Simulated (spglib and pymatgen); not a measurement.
## Er5SbAu2: one structure

```
CELL_PARAMETERS angstrom
     -4.02334     4.02334     6.46708
      4.02334    -4.02334     6.46708
      4.02334     4.02334    -6.46708
ATOMIC_POSITIONS crystal
  Er 0.00000 0.00000 0.00000
  Er 0.50000 0.50000 0.00000
  Er 0.01327 0.51327 0.81312
  Er 0.98673 0.48673 0.18688
  Er 0.51327 0.70015 0.50000
  Er 0.48673 0.29985 0.50000
  Er 0.70015 0.20015 0.18688
  Er 0.29985 0.79985 0.81312
  Er 0.20015 0.01327 0.50000
  Er 0.79985 0.98673 0.50000
  Sb 0.75000 0.75000 0.00000
  Sb 0.25000 0.25000 0.00000
  Au 0.63633 0.13633 0.77266
  Au 0.36367 0.86367 0.22734
  Au 0.13633 0.36367 0.50000
  Au 0.86367 0.63633 0.50000
```

Q: Convert this structure to an XYZ file.

A: 
```xyz
16
Lattice="-4.0233 4.0233 6.4671 4.0233 -4.0233 6.4671 4.0233 4.0233 -6.4671" Properties=species:S:1:pos:R:3 pbc="T T T"
Er     0.0000     0.0000     0.0000
Er     0.0000     0.0000     6.4671
Er     5.2831     1.2598    -1.8533
Er    -1.2598     2.7636     8.3204
Er     2.7636     1.2598     4.6137
Er     1.2598     2.7636     1.8533
Er    -1.2598     2.7636     4.6137
Er     5.2831     1.2598     1.8533
Er     1.2598     2.7636    -1.8533
Er     2.7636     1.2598     8.3204
Sb     0.0000     0.0000     9.7006
Sb     0.0000     0.0000     3.2335
Au     1.0970     5.1204     0.0000
Au     2.9263    -1.0970     6.4671
Au     2.9263     1.0970     0.0000
Au     1.0970     2.9263     6.4671
```

Structure: Materials Project mp-1188308, relaxed with DFT. Analysis: spglib and pymatgen, 0.01 Å.
